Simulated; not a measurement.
C$_{3}$H$_{8}$O, charge +1, doublet, at a GFN2-xTB geometry (a state made from the parent by changing its charge; the spin is typed, not shown lowest). Base run: the program with MP2/6-31G.

The program was given this input:
Input for the program:
```yaml
crystal:
  periodic: [false, false, false]
  atoms:
    - {symbol: C, position_ang: [-1.11686068, 0.91448982, -0.18267305]}
    - {symbol: C, position_ang: [-0.00600462, -0.10553909, -0.23022074]}
    - {symbol: C, position_ang: [1.42178445, 0.38014405, 0.02525684]}
    - {symbol: O, position_ang: [-0.23004934, -1.29325109, 0.38519967]}
    - {symbol: H, position_ang: [-0.85733112, 1.80854267, -0.74313154]}
    - {symbol: H, position_ang: [-1.30269267, 1.20090080, 0.85824662]}
    - {symbol: H, position_ang: [-2.06150487, 0.52287621, -0.56590955]}
    - {symbol: H, position_ang: [0.10248991, -0.34324818, -1.33571515]}
    - {symbol: H, position_ang: [1.48797609, 0.65481127, 1.08373012]}
    - {symbol: H, position_ang: [2.15372029, -0.41439145, -0.12331973]}
    - {symbol: H, position_ang: [1.67146351, 1.23495232, -0.59517657]}
    - {symbol: H, position_ang: [-1.14724139, -1.45300350, 0.66550005]}
basis:
  gaussian:
    orbitals: 6-31G
total_charge: 1
magnetization: {spin_polarized: true, initial_magnetization: 1}
correlation: {method: mp2}
```

Each row names what was changed in the base input (with any setting that the change needs).

```tsv
change	basis functions	E (Eh)	MP2 correlation (Eh)
base	52	-193.06017	-0.37475
basis = STO-3G	28	-190.63123	-0.18481
basis = 3-21G	52	-192.08066	-0.37527
basis = 6-31G*	76	-193.31336	-0.54671
basis = pcseg-1	96	-193.30850	-0.59428
basis = 6-31G**	100	-193.37820	-0.59318
basis = 6-311G**	120	-193.45427	-0.62905
basis = 6-311++G**	144	-193.45800	-0.63092
basis = 6-311+G(2d,p)	156	-193.49292	-0.65993
basis = aug-cc-pVDZ	164	-193.41546	-0.61579
basis = def2-TZVP	172	-193.55920	-0.70971
basis = def2-TZVPD	223	-193.56441	-0.71403
basis = pcseg-2	232	-193.56456	-0.72243
```

Totals compare only among sets that treat the same electrons; sets with core potentials leave the core out.
